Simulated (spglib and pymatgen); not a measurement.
This cell was written in a non-standard basis with a shifted origin.

```
Tb6Al3Si
1.0
   20.44157   -12.29031     5.26935
    9.69633   -11.70724     2.01992
   -2.44422     6.49288    -8.84462
Al Si Tb
12 4 24
Direct
  0.55691   0.45108   0.87623
  0.55691   0.09472   0.16351
  0.91327   0.23836   0.51987
  0.55691   0.04194   0.87623
  0.20055   0.30744   0.51987
  0.55691   0.68793   0.75907
  0.31771   0.42713   0.51987
  0.91327   0.82922   0.51987
  0.79611   0.70953   0.51987
  0.20055   0.89830   0.51987
  0.55691   0.44873   0.28067
  0.55691   0.68558   0.16351
  0.05691   0.56833   0.01987
  0.05691   0.81833   0.01987
  0.05691   0.31833   0.01987
  0.05691   0.06833   0.01987
  0.55691   0.71678   0.51987
  0.92514   0.50181   0.75994
  0.55691   0.21678   0.51987
  0.92514   0.53016   0.27980
  0.92514   0.26174   0.27980
  0.18868   0.87492   0.75994
  0.55691   0.91988   0.51987
  0.55691   0.23726   0.85773
  0.31684   0.97834   0.88810
  0.31684   0.24676   0.88810
  0.79698   0.88990   0.15164
  0.18868   0.36643   0.27980
  0.31684   0.87853   0.15164
  0.21905   0.07512   0.51987
  0.79698   0.52655   0.88810
  0.79698   0.25813   0.88810
  0.55691   0.89940   0.18201
  0.92514   0.77023   0.75994
  0.18868   0.60650   0.75994
  0.18868   0.63485   0.27980
  0.31684   0.61011   0.15164
  0.55691   0.41988   0.51987
  0.79698   0.15832   0.15164
  0.89477   0.06154   0.51987
```

**Question.** Determine the space group and list the independent atoms.

**Answer.** Tetragonal, point group 4/mmm, Pearson symbol tI80; the primitive cell holds 40 atoms. Sites, in one of the equivalent choices of origin:

Space group I4/mcm (No. 140); a = b = 11.625 Å, c = 15.335 Å, α = β = γ = 90.00°

```
atom  site  symmetry       x       y       z
----  ----  --------  ------  ------  ------
Tb     32m         1  0.1958  0.0641  0.1342
Tb      8h      m.2m  0.1689  0.3311  0.0000
Tb      8g      2.mm  0.0000  0.5000  0.1484
Al      8h      m.2m  0.3804  0.1196  0.0000
Al     16l       ..m  0.1782  0.3218  0.2046
Si      4c     4/m..  0.0000  0.0000  0.0000
Si      4a       422  0.0000  0.0000  0.2500
```

Coordinates from mp-17652 of the Materials Project (computed, not measured). By spglib and pymatgen, symprec 0.01 Å.
